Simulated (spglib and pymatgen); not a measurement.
Space group P6/mmm (No. 191); a = b = 5.076 Å, c = 6.905 Å, α = β = 90.00°, γ = 120.00°

```
atom  site  symmetry       x       y       z
----  ----  --------  ------  ------  ------
Eu      1a     6/mmm  0.0000  0.0000  0.0000
Eu      1b     6/mmm  0.0000  0.0000  0.5000
Ni      2c      -6m2  0.3333  0.6667  0.0000
Ni      6i       2mm  0.5000  0.5000  0.2945
B       2d      -6m2  0.3333  0.6667  0.5000
```

The cell is strained by +2 % along [001]; perpendicular directions and fractional coordinates are kept.

**Question.** What space group results, and how do the sites split?

**Answer.** Hexagonal, point group 6/mmm (order 24, from 24), Pearson symbol hP12. Sites in one of the equivalent settings:

Space group P6/mmm (No. 191); a = b = 5.076 Å, c = 7.043 Å, α = β = 90.00°, γ = 120.00°

```
atom  site  symmetry       x       y       z
----  ----  --------  ------  ------  ------
Eu      1a     6/mmm  0.0000  0.0000  0.0000
Eu      1b     6/mmm  0.0000  0.0000  0.5000
Ni      2c      -6m2  0.3333  0.6667  0.0000
Ni      6i       2mm  0.5000  0.5000  0.2945
B       2d      -6m2  0.3333  0.6667  0.5000
```

Coordinates from mp-1103796 of the Materials Project (computed, not measured). By spglib and pymatgen, symprec 0.01 Å.
